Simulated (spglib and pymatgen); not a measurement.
# LaGe in Pnma

```cif
data_Ge4La4
_chemical_formula_sum 'La4 Ge4'
_space_group_name_H-M_alt 'Pnma'
_space_group_IT_number 62
_space_group_name_Hall '-P 2ac 2n'
_cell_length_a 8.51634
_cell_length_b 4.14738
_cell_length_c 6.10916
_cell_angle_alpha 90.000
_cell_angle_beta 90.000
_cell_angle_gamma 90.000
loop_
_space_group_symop_operation_xyz
  'x, y, z'
  '-x, -y, -z'
  '-x+1/2, -y, z+1/2'
  'x+1/2, y, -z+1/2'
  'x+1/2, -y+1/2, -z+1/2'
  '-x+1/2, y+1/2, z+1/2'
  '-x, y+1/2, -z'
  'x, -y+1/2, z'
loop_
_atom_site_label
_atom_site_type_symbol
_atom_site_symmetry_multiplicity
_atom_site_Wyckoff_symbol
_atom_site_fract_x
_atom_site_fract_y
_atom_site_fract_z
_atom_site_occupancy
La1 La 4 c 0.18184 0.25000 0.11702 1
Ge1 Ge 4 c 0.03658 0.25000 0.63161 1
```

**Question.** Do the factor-group analysis of the Γ-point phonons.

**Answer.** Point group mmm, 8 atoms in the primitive cell, 24 modes. Γ = 4Ag + 2B1g + 4B2g + 2B3g + 2Au + 4B1u + 2B2u + 4B3u. Acoustic: B1u + B2u + B3u. IR active: 3B1u + B2u + 3B3u. Raman active: 4Ag + 2B1g + 4B2g + 2B3g. Silent: 2Au. (Labels as in phonopy's character tables, standard setting.)

The structure is the DFT-relaxed one (GGA, GGA+U or r2SCAN) of Materials Project entry mp-21345. (spglib and pymatgen; tolerance 0.01 Å.)
